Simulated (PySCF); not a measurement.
Gas-phase reaction: 2 (CH3)3SiH = 2 SiH3 + C4H6 (butadiene) + 2 CH4

Computed with PySCF (xtb for GFN2) and rigid-rotor harmonic-oscillator thermochemistry at 1 bar. † marks an energy on the PBE0/def2-TZVP geometry and frequencies; other levels use their own. MP2 freezes the core. 6-31G* has spherical d functions here. Open shells (unrestricted): SiH3 (multiplicity 2); the rest are closed-shell singlets. GFN2 has no spin-polarisation term. MP2 isn't extrapolated to the basis-set limit; its ΔH°(298 K) is 614.5 kJ in def2-SVP and 672.1 kJ in def2-TZVPP. The harmonic model lacks anharmonicity and excited electronic states, which grow with temperature; levels with a mode under 35 cm⁻¹ are left out. Internal rotation in (CH3)3SiH, C4H6 (butadiene) is treated as a harmonic vibration of one conformer, which makes the entropy rough.

ΔH° and ΔS° at 298 K: GFN2-xTB 423 kJ, 405 J/K; HF/6-31G* 511 kJ, 424 J/K; MP2/def2-SVP† 615 kJ, 420 J/K; MP2/def2-TZVPP† 672 kJ, 420 J/K.

With the heat capacities included, give log10 K (1 bar) at 500, 800, 1400, 2000, 2500 K from GFN2-xTB, HF/6-31G*, MP2/def2-SVP†, MP2/def2-TZVPP†.


```json
[
 {"T (K)": "500", "GFN2-xTB": "-23.1", "HF/6-31G*": "-31.4", "MP2/def2-SVP†": "-42.4", "MP2/def2-TZVPP†": "-48.4"},
 {"T (K)": "800", "GFN2-xTB": "-6.8", "HF/6-31G*": "-11.7", "MP2/def2-SVP†": "-18.7", "MP2/def2-TZVPP†": "-22.4"},
 {"T (K)": "1400", "GFN2-xTB": "4.5", "HF/6-31G*": "1.9", "MP2/def2-SVP†": "-2.2", "MP2/def2-TZVPP†": "-4.3"},
 {"T (K)": "2000", "GFN2-xTB": "8.7", "HF/6-31G*": "7.1", "MP2/def2-SVP†": "4.1", "MP2/def2-TZVPP†": "2.6"},
 {"T (K)": "2500", "GFN2-xTB": "10.5", "HF/6-31G*": "9.4", "MP2/def2-SVP†": "6.9", "MP2/def2-TZVPP†": "5.7"}
]
```
